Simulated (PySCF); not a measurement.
Members of the series GeXY, Y = methyl; each row names its spin state. Isolated molecules, 0 K electronic values unless said otherwise. One relaxed conformer stands for each flexible species; it need not be the lowest. Strings in code marks are SMILES.

Quantity: adiabatic spin-state energy, in kcal/mol. HF references are unrestricted for open shells and restricted for singlets.

A: `[BH2][Ge][CH3]`: multiplicity 3 minus multiplicity 1
B: `[CH3][Ge][C]#N`: multiplicity 3 minus multiplicity 1
C: `[CH3][Ge][CH]=O`: multiplicity 3 minus multiplicity 1
D: `[CH3][Ge][CH3]`: multiplicity 3 minus multiplicity 1
E: `[CH3][Ge][Cl]`: multiplicity 3 minus multiplicity 1

Problem. Order them by adiabatic spin-state energy (lowest first) at the level frozen-core MP2/6-31G* // B3LYP-D3(BJ)/def2-TZVP (PySCF).

Solution. A (4.99 kcal/mol), C (21.1 kcal/mol), D (22.6 kcal/mol), B (33.0 kcal/mol), E (36.8 kcal/mol)
